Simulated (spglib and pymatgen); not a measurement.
Sm$_{2}$Te$_{4}$O$_{11}$ in C2/c

```cif
data_O44Sm8Te16
_chemical_formula_sum 'Sm8 Te16 O44'
_space_group_name_H-M_alt 'C2/c'
_space_group_IT_number 15
_space_group_name_Hall '-C 2yc'
_cell_length_a 12.53646
_cell_length_b 5.19424
_cell_length_c 16.25885
_cell_angle_alpha 90.000
_cell_angle_beta 105.619
_cell_angle_gamma 90.000
loop_
_space_group_symop_operation_xyz
  'x, y, z'
  '-x, -y, -z'
  '-x, y, -z+1/2'
  'x, -y, z+1/2'
  'x+1/2, y+1/2, z'
  '-x+1/2, -y+1/2, -z'
  '-x+1/2, y+1/2, -z+1/2'
  'x+1/2, -y+1/2, z+1/2'
loop_
_atom_site_label
_atom_site_type_symbol
_atom_site_symmetry_multiplicity
_atom_site_Wyckoff_symbol
_atom_site_fract_x
_atom_site_fract_y
_atom_site_fract_z
_atom_site_occupancy
Sm1 Sm 8 f 0.11810 0.24660 0.03700 1
Te1 Te 8 f 0.12960 0.21920 0.37270 1
Te2 Te 8 f 0.37940 0.27710 0.29950 1
O1 O 4 e 0.00000 0.65130 0.25000 1
O2 O 8 f 0.07180 0.38310 0.45380 1
O3 O 8 f 0.14660 0.44680 0.16980 1
O4 O 8 f 0.24770 0.06690 0.62750 1
O5 O 8 f 0.02450 0.08900 0.59870 1
O6 O 8 f 0.29230 0.45890 0.05570 1
```

Task: How many optical modes are there at Γ, of which symmetry, and which show in IR and Raman spectra?

Result: Point group 2/m, 34 atoms in the primitive cell, 102 modes. Γ = 25Ag + 26Bg + 25Au + 26Bu. Acoustic: Au + 2Bu. IR active: 24Au + 24Bu. Raman active: 25Ag + 26Bg. Silent: none. (Labels as in phonopy's character tables, standard setting.)

Coordinates from mp-3073 of the Materials Project (computed, not measured). (spglib and pymatgen; tolerance 0.01 Å.)
